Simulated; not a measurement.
The crystal is GaN (honeycomb monolayer).

The cell holds 2 atoms: 1 Ga and 1 N. Its edges and angles: a = 3.154 Å, b = 3.154 Å, c = 23.200 Å, α = 90.0°, β = 90.0°, γ = 120.0°. Vacuum lies along c.

```
Ga N
1.0
     3.15409    0.00000    0.00000
    -1.57705    2.73152    0.00000
     0.00000    0.00000   23.20000
Ga N
1 1
Direct
  0.33333 0.66667 0.50000
  0.66667 0.33333 0.50000
```

The structure was relaxed with LDA. The runs that relaxed it are not among those shown.

Gaps computed with an electronic-structure code without a self-energy: LDA 2.46 eV, LDA+SOC 2.45 eV and HSE06 3.69 eV.

**Question.** Estimate the G0W0@LDA gap with 6×6×1 mesh, 294 empty bands, screening to 75 eV, PAW set soft_1 files.

About 4.56 eV: on its mesh the run moves the gap from 2.46 eV by +2.10 eV. Among the scalar-relativistic levels given, HSE06 is nearest (−0.87 eV). Bands and cutoff are finite, so the gap is not at the basis limit. The miss can reach some tenths of an eV and take either sign; the mesh is an error of its own. The mesh in the plane is coarse for a sheet; gap and any exciton binding can still move on denser ones. The many-body steps are scalar-relativistic: spin-orbit coupling is not in them.

Measured cost of this study's runs, whether or not they are used above (GaN, 2 atoms, cutoff 420 eV), all on 4 threads of Intel Xeon 6975P-C (Granite Rapids), shared host:

| run | level | k-mesh | empty bands | screening cutoff | frequencies | wall time |
| --- | --- | --- | --- | --- | --- | --- |
| SCF and bands | LDA | 9×9×1 | – | – | – | 1.1 s |
| G0W0 | LDA | 6×6×1 | 294 | 75 eV | contour deformation | 22 s |
| SCF and bands | HSE06 | 6×6×1 | – | – | – | 12 s |
| SCF and bands | LDA, spin-orbit | 9×9×1 | – | – | – | 2.9 s |

[Paths, hosts, dates, memory and timing lines, banners, echoed tables and standing remarks are left out of the program output.]

[Logs are printed without paths, hosts, clocks, repeated set-up lines and the standing remarks that a program may print on its own settings, such as how far it seeks lower states.]

[Runs of the session that timed out or met a known fault of the program may be left out.]

[Cells called generated may have been cut or substituted from an entry of the Crystallography Open Database or the Materials Project.]

[Hosts, paths, dates, database ids (printed as entryN), source tags and the programs' standing remarks are cut or masked in the printed files.]
